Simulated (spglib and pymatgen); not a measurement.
Simulated powder pattern, Co Kα, λ = 1.79026 Å (kinematic, ideal powder, no thermal factors, no anomalous dispersion; the 14 strongest lines at most, above 1 %, up to 2θ = 90°):

```tsv
2θ (°)	I/Imax (%)
9.38	8.6
18.83	7.3
34.51	100
35.38	56
41.95	5.9
48.29	12
50.90	28
61.27	18
62.96	39
72.78	15
74.85	9.0
81.10	5.4
85.10	9.1
85.60	10
```

**Question.** Pick the candidate that matches the pattern.
(A) Ba4As2O, I4/mmm (No. 139), a = b = 5.2021 Å, c = 17.4044 Å, α = β = γ = 90.00°
(B) Li2HfO3, C2/m (No. 12), a = 9.6413 Å, b = 4.1928 Å, c = 3.2079 Å, α = γ = 90.00°, β = 91.24°
(C) Ba3Hf2O7, I4/mmm (No. 139), a = b = 4.1660 Å, c = 21.8838 Å, α = β = γ = 90.00°
(D) BaTiO3, Amm2 (No. 38), a = 3.9833 Å, b = 5.7252 Å, c = 5.7507 Å, α = β = γ = 90.00°

**Answer.** C, Ba3Hf2O7, I4/mmm (No. 139), a = b = 4.1660 Å, c = 21.8838 Å, α = β = γ = 90.00°

Other candidates: Ba4As2O, DFT-relaxed, Materials Project mp-8300; Li2HfO3, DFT-relaxed, Materials Project mp-2724101; BaTiO3, DFT-relaxed, Materials Project mp-5777.

Structure: Materials Project mp-754128, relaxed with DFT. By spglib and pymatgen, symprec 0.01 Å.
